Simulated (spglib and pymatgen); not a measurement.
A powder of DyCuAs$_{2}$ is tetragonal.

Simulated powder pattern, Fe Kα, λ = 1.93735 Å (kinematic, ideal powder, no thermal factors, no anomalous dispersion; the 18 strongest lines at most, above 1 %, up to 2θ = 90°):

| 2θ (°) | I/Imax (%) |
|---|---|
| 11.23 | 2.9 |
| 22.57 | 2.4 |
| 31.16 | 24 |
| 37.03 | 17 |
| 41.43 | 5.5 |
| 43.06 | 1.6 |
| 45.37 | 29 |
| 46.08 | 15 |
| 47.69 | 100 |
| 55.35 | 6.9 |
| 60.03 | 34 |
| 66.66 | 17 |
| 69.19 | 5.9 |
| 72.67 | 5.0 |
| 78.34 | 13 |
| 78.86 | 13 |
| 86.10 | 4.3 |
| 86.54 | 8.1 |

Q: What lattice and cell parameters give these lines?

A: Centring P, a = b = 3.873 Å, c = 9.899 Å, α = β = γ = 90.00°. Lines: 11.23° (001), 22.57° (002), 31.16° (101), 37.03° (102), 41.43° (110), 43.06° (111), 45.37° (103), 46.08° (004), 47.69° (112), 55.35° (104), 60.03° (200), 66.66° (105), 69.19° (211), 72.67° (212), 78.34° (213), 78.86° (204), 86.10° (214), 86.54° (116). The structure behind the pattern has space group P4/nmm, origin choice 1 (No. 129); the lines alone need not fix it.

Coordinates from mp-10992 of the Materials Project (computed, not measured). Worked out with spglib and pymatgen to 0.01 Å.
